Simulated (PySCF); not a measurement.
Gas-phase reaction: 2 InF₃ + 2 InCl₂ ⇌ 4 InCl + 3 F₂

Method: PySCF energies plus ideal-gas RRHO corrections (1 bar). † marks an energy on the PBE0/def2-TZVP geometry and frequencies; other levels use their own. CCSD(T) freezes the core. Open shells (unrestricted): InCl₂ (multiplicity 2); the rest are closed-shell singlets. B3LYP is the form with VWN-RPA correlation. In: scalar-relativistic def2 core potential, no spin-orbit coupling. InCl₂: computed as isolated molecules; such fragments, hydroxides, amides, oligomers or adducts are transient or little studied in the gas. CCSD(T) isn't extrapolated to the basis-set limit; its ΔH°(298 K) is 1400.1 kJ in def2-SVP and 1407.5 kJ in def2-TZVPP. The harmonic model lacks anharmonicity and excited electronic states, which grow with temperature; levels with a mode under 35 cm⁻¹ are left out. Soft modes under 120 cm⁻¹ make the harmonic entropy rough for InCl₂.

ΔH° and ΔS° at 298 K: B3LYP/def2-TZVP† 1337 kJ, 351 J/K; BLYP/def2-TZVP† 1262 kJ, 351 J/K; CCSD(T)/def2-SVP† 1400 kJ, 351 J/K; M06-2X/def2-TZVP† 1518 kJ, 351 J/K; PBE/def2-SVP 1257 kJ, 343 J/K; LDA/def2-TZVP† 1405 kJ, 351 J/K.

### Question
With the heat capacities included, give log10 K (1 bar) at 600, 1000, 1200, 1400, 2500 K from B3LYP/def2-TZVP†, BLYP/def2-TZVP†, CCSD(T)/def2-SVP†, M06-2X/def2-TZVP†, PBE/def2-SVP, LDA/def2-TZVP†.

### Answer
| T (K) | B3LYP/def2-TZVP† | BLYP/def2-TZVP† | CCSD(T)/def2-SVP† | M06-2X/def2-TZVP† | PBE/def2-SVP | LDA/def2-TZVP† |
|---|---|---|---|---|---|---|
| 600 | -98.2 | -91.7 | -103.7 | -114.0 | -91.7 | -104.2 |
| 1000 | -52.0 | -48.1 | -55.3 | -61.5 | -48.3 | -55.6 |
| 1200 | -40.5 | -37.3 | -43.3 | -48.4 | -37.5 | -43.5 |
| 1400 | -32.3 | -29.6 | -34.7 | -39.1 | -29.8 | -34.9 |
| 2500 | -10.9 | -9.4 | -12.3 | -14.7 | -9.7 | -12.4 |
